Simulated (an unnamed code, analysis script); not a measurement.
# Fe2As: which texture of moments is lowest, part 2 of 2

Do the moments of Fe2As prefer to cant? Several patterns are started on spinors.

unnamed code; PBE, PAW set soft_1.

So far. Step 3 (Mesh refined): The run ends ferromagnetic, with a net moment of 6.61 μB a cell, against 6.71 μB on the first mesh. Step 4 (Start: ferro): It ends ferromagnetic; the largest site carries 2.33 μB.

The database entry behind the starting cell is an old determination (1935), so it need not match the best structure at ambient conditions.

## 5. Start: collinear ++--

Level of this step: unnamed-code DFT on spinors from a typed pattern of moment directions; PBE, PAW set soft_1; PAW set soft_1 (unnamed code).

A symmetric pattern; a run keeps it where it is stationary.

Input file input.yaml:

```yaml
crystal:
  lattice:
    - [3.627, 0.0, 0.0]
    - [0.0, 3.627, 0.0]
    - [0.0, 0.0, 5.973]
  atoms:
    - { symbol: Fe, position: [0.0, 0.0, 0.0], spin: 1.05, spin_axis: [0.0, 0.0, 1.0] }
    - { symbol: Fe, position: [0.5, 0.5, 0.0], spin: 1.05, spin_axis: [0.0, 0.0, 1.0] }
    - { symbol: Fe, position: [0.0, 0.5, 0.33], spin: 2.33, spin_axis: [0.0, 0.0, -1.0] }
    - { symbol: Fe, position: [0.5, 0.0, 0.67], spin: 2.33, spin_axis: [0.0, 0.0, -1.0] }
    - { symbol: As, position: [0.0, 0.5, 0.735] }
    - { symbol: As, position: [0.5, 0.0, 0.265] }
kpoints:
  mp_grid: { grid: [11, 11, 7] }
hamiltonian:
  xc: pbe
  pseudopotentials: { kind: paw, paw: { folder: soft_1 } }
scf:
  occupations: { method: fermi_dirac, width: 0.05 }
  max_iter: 120
  convergence: { dr2_threshold: 1.0e-08 }
  lower_state_search: "off"
basis:
  ecutwfc: 420.0
magnetization:
  noncollinear: true
output:
  write_density: true
  write_potential: true
  elf: true
  volumetric_format: npy
```

Started as:

```console
$ dft run input.yaml --threads 2 --pin off --max-ram 5632MiB --backend cpu --events-out ev --progress --plain --runs-dir out
```

Numbers of over 12 decimals in the logs are rounded to 6 here.

Output:

```text
[...]
Crystal: 6 atoms, lattice volume = 78.576 Å³
Basis set: ecut = 420 eV, 1523 PW (Γ)
Bands: 114, of which v1, the nominal top of the filled ones, is band 94 counted from 1 (93 counted from 0)
Symmetry: 16 space group operations + 16 with time reversal
[...]
k-points: 84 of 847
[...]
Starting moments: Σ|m| = 6.76 μB on 4 of 6 sites
[...]
k-point 0: bands = [... 90 lower, 16.6766, 16.6766, 16.7393, 16.8496, 17.0900, 17.0900, 17.1827, 17.6423, ... 16 higher]
  k-point 1: bands = [... 90 lower, 16.5682, 16.6571, 16.7736, 16.8441, 17.1730, 17.1730, 17.2813, 17.6423, ... 16 higher]
  k-point 2: bands = [... 90 lower, 16.5222, 16.6682, 16.8208, 16.8327, 17.4238, 17.4238, 17.4457, 17.6423, ... 16 higher]
  k-point 83: bands = [... 90 lower, 16.0650, 16.0905, 16.5944, 16.6236, 16.9055, 16.9416, 17.1086, 17.1179, ... 16 higher]
[key lines of the parts left out:]
SCF converged after 41 iterations
Magnetization: |M| = 3.5241 μB,  M = (+0.0000, +0.0000, -3.5241) μB
Free energy (F): -27634.382304 eV
Fermi energy:    16.934816 eV
```

The job ended after 5.6 min (2 threads of Arm Neoverse V2, shared host; peak memory 1.3 GiB).

It ends ferrimagnetic; the largest site carries 2.48 μB.

Spin moment in the atom's sphere by atom:

```csv
atom,x (μB),y (μB),z (μB),size
Fe1,0.00,0.00,0.73,0.73
Fe2,0.00,0.00,0.73,0.73
Fe3,0.00,0.00,-2.48,2.48
Fe4,0.00,0.00,-2.48,2.48
As5,0.00,0.00,-0.01,0.01
As6,0.00,0.00,-0.01,0.01
```

## 6. Start: random 2

Random directions favour no pattern, so the moments can find one that was not thought of.

input.yaml, the sections that differ from step 5:

```yaml
crystal:
  lattice:
    - [3.627, 0.0, 0.0]
    - [0.0, 3.627, 0.0]
    - [0.0, 0.0, 5.973]
  atoms:
    - { symbol: Fe, position: [0.0, 0.0, 0.0], spin: 1.05, spin_axis: [-0.483791, 0.680629, -0.550173] }
    - { symbol: Fe, position: [0.5, 0.5, 0.0], spin: 1.05, spin_axis: [-0.51834, -0.805221, -0.287998] }
    - { symbol: Fe, position: [0.0, 0.5, 0.33], spin: 2.33, spin_axis: [-0.249185, -0.897762, -0.363221] }
    - { symbol: Fe, position: [0.5, 0.0, 0.67], spin: 2.33, spin_axis: [-0.992289, 0.040478, 0.117148] }
    - { symbol: As, position: [0.0, 0.5, 0.735] }
    - { symbol: As, position: [0.5, 0.0, 0.265] }
# kpoints, hamiltonian, scf, basis, magnetization: as in step 5
# output: removed
```

Output:

```text
[...]
Crystal: 6 atoms, lattice volume = 78.576 Å³
Basis set: ecut = 420 eV, 1523 PW (Γ)
Bands: 114, of which v1, the nominal top of the filled ones, is band 94 counted from 1 (93 counted from 0)
Symmetry: 4 space group operations
[...]
k-points: 252 of 847
[...]
Starting moments: Σ|m| = 6.76 μB on 4 of 6 sites
[...]
site 3: m = (-1.9173, -1.2041, -0.5680) μB, |m| = 2.3342 μB  (R = 1.00 Å)
  site 4: m = (+0.0437, +0.0274, +0.0130) μB, |m| = 0.0532 μB  (R = 0.99 Å)
  site 5: m = (+0.0437, +0.0274, +0.0130) μB, |m| = 0.0532 μB  (R = 0.99 Å)
Free energy (F): -27634.552268 eV
[...]
Internal energy: -27634.496540 eV  (E = F + TS)
E sigma→0 (E₀):  -27634.524404 eV
Entropy (-TS):   -0.055728 eV (-9.288 meV/atom)
Fermi energy:    16.952284 eV
[...]
[key lines of the parts left out:]
SCF converged after 53 iterations
Magnetization: |M| = 6.6075 μB,  M = (-5.4271, -3.4086, -1.6084) μB
```

The job ended after 20 min (2 threads; peak memory 3.1 GiB).

It ends ferromagnetic; the largest site carries 2.33 μB.

Spin moment in the atom's sphere by atom:

```csv
atom,x (μB),y (μB),z (μB),size
Fe1,-0.86,-0.54,-0.25,1.05
Fe2,-0.86,-0.54,-0.25,1.05
Fe3,-1.92,-1.20,-0.57,2.33
Fe4,-1.92,-1.20,-0.57,2.33
As5,0.04,0.03,0.01,0.05
As6,0.04,0.03,0.01,0.05
```

## 7. Start: random 1

input.yaml, the sections that differ from step 6:

```yaml
crystal:
  lattice:
    - [3.627, 0.0, 0.0]
    - [0.0, 3.627, 0.0]
    - [0.0, 0.0, 5.973]
  atoms:
    - { symbol: Fe, position: [0.0, 0.0, 0.0], spin: 1.05, spin_axis: [0.486305, -0.869939, 0.081929] }
    - { symbol: Fe, position: [0.5, 0.5, 0.0], spin: 1.05, spin_axis: [0.041855, -0.860535, 0.50767] }
    - { symbol: Fe, position: [0.0, 0.5, 0.33], spin: 2.33, spin_axis: [0.658126, -0.537265, -0.527462] }
    - { symbol: Fe, position: [0.5, 0.0, 0.67], spin: 2.33, spin_axis: [-0.002367, -0.844347, 0.535792] }
    - { symbol: As, position: [0.0, 0.5, 0.735] }
    - { symbol: As, position: [0.5, 0.0, 0.265] }
# kpoints, hamiltonian, scf, basis, magnetization: as in step 6
```

Output:

```text
[...]
Crystal: 6 atoms, lattice volume = 78.576 Å³
Basis set: ecut = 420 eV, 1523 PW (Γ)
Bands: 114, of which v1, the nominal top of the filled ones, is band 94 counted from 1 (93 counted from 0)
Symmetry: 4 space group operations
[...]
k-points: 252 of 847
[...]
Starting moments: Σ|m| = 6.76 μB on 4 of 6 sites
[...]
site 3: m = (+0.9521, -2.1269, +0.1368) μB, |m| = 2.3342 μB  (R = 1.00 Å)
  site 4: m = (-0.0217, +0.0485, -0.0031) μB, |m| = 0.0532 μB  (R = 0.99 Å)
  site 5: m = (-0.0217, +0.0485, -0.0031) μB, |m| = 0.0532 μB  (R = 0.99 Å)
Free energy (F): -27634.552268 eV
[...]
Internal energy: -27634.496540 eV  (E = F + TS)
E sigma→0 (E₀):  -27634.524404 eV
Entropy (-TS):   -0.055728 eV (-9.288 meV/atom)
Fermi energy:    16.952252 eV
[...]
[key lines of the parts left out:]
SCF converged after 42 iterations
Magnetization: |M| = 6.6075 μB,  M = (+2.6957, -6.0202, +0.3856) μB
```

The job ended after 15 min (2 threads; peak memory 3.1 GiB).

It ends ferromagnetic; the largest site carries 2.33 μB.

Spin moment in the atom's sphere by atom:

```csv
atom,x (μB),y (μB),z (μB),size
Fe1,0.43,-0.95,0.06,1.05
Fe2,0.43,-0.95,0.06,1.05
Fe3,0.95,-2.13,0.14,2.33
Fe4,0.95,-2.13,0.14,2.33
As5,-0.02,0.05,0.00,0.05
As6,-0.02,0.05,0.00,0.05
```

## 8. Start: collinear +-+-

input.yaml, the sections that differ from step 7:

```yaml
crystal:
  lattice:
    - [3.627, 0.0, 0.0]
    - [0.0, 3.627, 0.0]
    - [0.0, 0.0, 5.973]
  atoms:
    - { symbol: Fe, position: [0.0, 0.0, 0.0], spin: 1.05, spin_axis: [0.0, 0.0, 1.0] }
    - { symbol: Fe, position: [0.5, 0.5, 0.0], spin: 1.05, spin_axis: [0.0, 0.0, -1.0] }
    - { symbol: Fe, position: [0.0, 0.5, 0.33], spin: 2.33, spin_axis: [0.0, 0.0, 1.0] }
    - { symbol: Fe, position: [0.5, 0.0, 0.67], spin: 2.33, spin_axis: [0.0, 0.0, -1.0] }
    - { symbol: As, position: [0.0, 0.5, 0.735] }
    - { symbol: As, position: [0.5, 0.0, 0.265] }
# kpoints, hamiltonian, scf, basis, magnetization: as in step 7
```

Output:

```text
[...]
Crystal: 6 atoms, lattice volume = 78.576 Å³
Basis set: ecut = 420 eV, 1523 PW (Γ)
Bands: 114, of which v1, the nominal top of the filled ones, is band 94 counted from 1 (93 counted from 0)
Symmetry: 8 space group operations + 8 with time reversal
[...]
k-points: 144 of 847
[...]
Starting moments: Σ|m| = 6.76 μB on 4 of 6 sites
[...]
site 3: m = (+0.0000, +0.0000, -2.3039) μB, |m| = 2.3039 μB  (R = 1.00 Å)
  site 4: m = (+0.0000, +0.0000, -0.0181) μB, |m| = 0.0181 μB  (R = 0.99 Å)
  site 5: m = (+0.0000, +0.0000, +0.0181) μB, |m| = 0.0181 μB  (R = 0.99 Å)
Free energy (F): -27634.121238 eV
[...]
Internal energy: -27634.052777 eV  (E = F + TS)
E sigma→0 (E₀):  -27634.087008 eV
Entropy (-TS):   -0.068461 eV (-11.410 meV/atom)
Fermi energy:    16.936983 eV
[...]
[key lines of the parts left out:]
SCF converged after 31 iterations
Magnetization: |M| = 0.0000 μB,  M = (+0.0000, +0.0000, -0.0000) μB
```

Elapsed: 6 min, on 2 threads; peak memory 2 GiB; 12 min of CPU time.

It ends antiferromagnetic; the largest site carries 2.30 μB.

## 9. Start: tetrahedral

input.yaml, the sections that differ from step 8:

```yaml
crystal:
  lattice:
    - [3.627, 0.0, 0.0]
    - [0.0, 3.627, 0.0]
    - [0.0, 0.0, 5.973]
  atoms:
    - { symbol: Fe, position: [0.0, 0.0, 0.0], spin: 1.05, spin_axis: [0.57735, 0.57735, 0.57735] }
    - { symbol: Fe, position: [0.5, 0.5, 0.0], spin: 1.05, spin_axis: [0.57735, -0.57735, -0.57735] }
    - { symbol: Fe, position: [0.0, 0.5, 0.33], spin: 2.33, spin_axis: [-0.57735, 0.57735, -0.57735] }
    - { symbol: Fe, position: [0.5, 0.0, 0.67], spin: 2.33, spin_axis: [-0.57735, -0.57735, 0.57735] }
    - { symbol: As, position: [0.0, 0.5, 0.735] }
    - { symbol: As, position: [0.5, 0.0, 0.265] }
# kpoints, hamiltonian, scf, basis, magnetization: as in step 8
```

Output:

```text
[...]
Crystal: 6 atoms, lattice volume = 78.576 Å³
Basis set: ecut = 420 eV, 1523 PW (Γ)
Bands: 114, of which v1, the nominal top of the filled ones, is band 94 counted from 1 (93 counted from 0)
Symmetry: 8 space group operations + 8 with time reversal
[...]
k-points: 84 of 847 (time reversal used)
[...]
Starting moments: Σ|m| = 6.76 μB on 4 of 6 sites
[...]
site 3: m = (-2.3342, +0.0001, -0.0001) μB, |m| = 2.3342 μB  (R = 1.00 Å)
  site 4: m = (+0.0532, -0.0000, +0.0000) μB, |m| = 0.0532 μB  (R = 0.99 Å)
  site 5: m = (+0.0532, +0.0000, -0.0000) μB, |m| = 0.0532 μB  (R = 0.99 Å)
Free energy (F): -27634.552268 eV
[...]
Internal energy: -27634.496540 eV  (E = F + TS)
E sigma→0 (E₀):  -27634.524404 eV
Entropy (-TS):   -0.055728 eV (-9.288 meV/atom)
Fermi energy:    16.952260 eV
[...]
[key lines of the parts left out:]
SCF converged after 46 iterations
Magnetization: |M| = 6.6075 μB,  M = (-6.6075, +0.0000, +0.0000) μB
```

The job ended after 6.4 min (2 threads; peak memory 1.4 GiB; 13 min of CPU time).

It ends ferromagnetic; the largest site carries 2.33 μB.

## 10. Ranking

The last two columns average e·e over the pairs of the two nearest shells of magnetic atoms: 1 is parallel, −1 opposed.

The states reached:

```csv
start,final state,energy (meV/magnetic atom),net moment (μB/cell),mean moment (μB),least moment (μB),typed angles to the first (deg),final angles to the first (deg),triple product of the first three,"mean cosine, nearest magnetic neighbours",second shell
ferro,ferromagnetic,0,6.607,1.69,1.045,0 0 0,0 0 0,0,1,1
collinear ++--,ferrimagnetic,42.49,3.524,1.604,0.7321,0 180 180,0 180 180,0,1,-1
random 2,ferromagnetic,0,6.607,1.69,1.045,98 107 64,0 0 0,0,1,1
random 1,ferromagnetic,0,6.607,1.69,1.045,36 42 39,0 0 0,0,1,1
collinear +-+-,antiferromagnetic,107.8,0,1.544,0.7832,180 0 180,180 0 180,0,-1,0
tetrahedral,ferromagnetic,0,6.607,1.69,1.045,109 109 109,0 0 0,0,1,1
```

## 11. Summary of results

```json
{
  "lowest state found": "ferromagnetic",
  "mean cosine between nearest magnetic neighbours there": "1.0",
  "net moment of the lowest state": "6.61 μB a cell",
  "mean moment in the lowest state": "1.69 μB"
}
```

The lowest state found is ferromagnetic, reached from the start «ferro», 42.5 meV a magnetic atom under the next one (ferrimagnetic). 4 of the 6 converged starts end within 0.1 meV of the lowest. 3 starts left the typed angles, so their energies belong to the state reached. In some patterns single moments shrink strongly. Without spin–orbit coupling only the angles between moments count. Only the listed patterns were tried. The 6 spinor runs took 56 min of wall time, added up. Energies are free energies at a smearing of 0.05 eV, and with partly filled levels differences shift, at times strongly, as the smearing goes to zero. In doubt: the program's search for lower states was switched off, so a lower magnetic state than those reached may exist.

[Logs and program files are shortened in this print: banners, set-up blocks, solver, clock and traceback lines can be left out without a mark of their own.]

[Logs are printed without paths, hosts, clocks, repeated set-up lines and the standing remarks that a program may print on its own settings, such as how far it seeks lower states.]

[Hosts, paths, dates, database ids (printed as entryN), source tags and the programs' standing remarks are cut or masked in the printed files.]
